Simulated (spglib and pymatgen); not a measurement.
# ErTlPd structure problem

```yaml
crystal:
  lattice:
    - [7.75461, 0.00000, 0.00000]
    - [-3.87730, 6.71569, 0.00000]
    - [0.00000, 0.00000, 3.73724]
  atoms:
    - { symbol: Er, position: [0.59844, 0.00000, 0.50000] }
    - { symbol: Er, position: [0.40156, 0.40156, 0.50000] }
    - { symbol: Er, position: [0.00000, 0.59844, 0.50000] }
    - { symbol: Tl, position: [0.26942, 0.00000, 0.00000] }
    - { symbol: Tl, position: [0.73058, 0.73058, 0.00000] }
    - { symbol: Tl, position: [0.00000, 0.26942, 0.00000] }
    - { symbol: Pd, position: [0.33333, 0.66667, 0.00000] }
    - { symbol: Pd, position: [0.66667, 0.33333, 0.00000] }
    - { symbol: Pd, position: [0.00000, 0.00000, 0.50000] }
```

Task: Compute the reciprocal basis b1, b2, b3 (a_i·b_j = 2π δ_ij).

Result: rows in 1/Å:
```
0.8103  0.4678  0.0000
0.0000  0.9356  0.0000
0.0000  0.0000  1.6812
```

Zone volume 1.274 Å⁻³.

Task: Reduce the Γ-centred 6×6×10 Monkhorst–Pack mesh by symmetry and time reversal: how many points are left?

Result: 42 of 360.

The structure is the DFT-relaxed one (GGA, GGA+U or r2SCAN) of Materials Project entry mp-30609. Worked out with spglib and pymatgen to 0.01 Å.
